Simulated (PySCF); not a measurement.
Gas-phase reaction: SnH2 + 2 Cl2 → SnHCl3 + HCl

Computed with PySCF (xtb for GFN2) and rigid-rotor harmonic-oscillator thermochemistry at 1 bar. † marks an energy on the PBE0/def2-TZVP geometry and frequencies; other levels use their own. CCSD(T) freezes the core. All species are closed-shell singlets. B3LYP is the form with VWN-RPA correlation. Sn: scalar-relativistic def2 core potential, no spin-orbit coupling. SnH2, SnHCl3: computed as isolated molecules; such fragments, hydroxides, amides, oligomers or adducts are transient or little studied in the gas. CCSD(T) isn't extrapolated to the basis-set limit; its ΔH°(298 K) is -693.0 kJ in def2-SVP and -676.5 kJ in def2-TZVPP. The harmonic model lacks anharmonicity and excited electronic states, which grow with temperature; levels with a mode under 35 cm⁻¹ are left out. Soft modes under 120 cm⁻¹ make the harmonic entropy rough for SnHCl3.

```csv
level,"ΔE electronic, kJ","ΔH°(298 K), kJ","ΔS°(298 K), J/K","ΔG°(2500 K), kJ"
B3LYP/def2-TZVP†,-639,-626,-143,-302
BLYP/def2-TZVP†,-604,-592,-143,-268
CCSD(T)/def2-SVP†,-706,-693,-143,-369
GFN2-xTB,-386,-378,-134,-81
HF/def2-TZVP†,-709,-696,-143,-372
PBE/def2-SVP,-664,-651,-143,-325
LDA/def2-TZVP†,-670,-657,-143,-333
ωB97M-V/def2-TZVP†,-678,-666,-143,-341
ωB97X-V/def2-TZVP†,-692,-680,-143,-356
```
ΔH° is lowest at HF/def2-TZVP† and highest at GFN2-xTB. No reference value is set beside these.
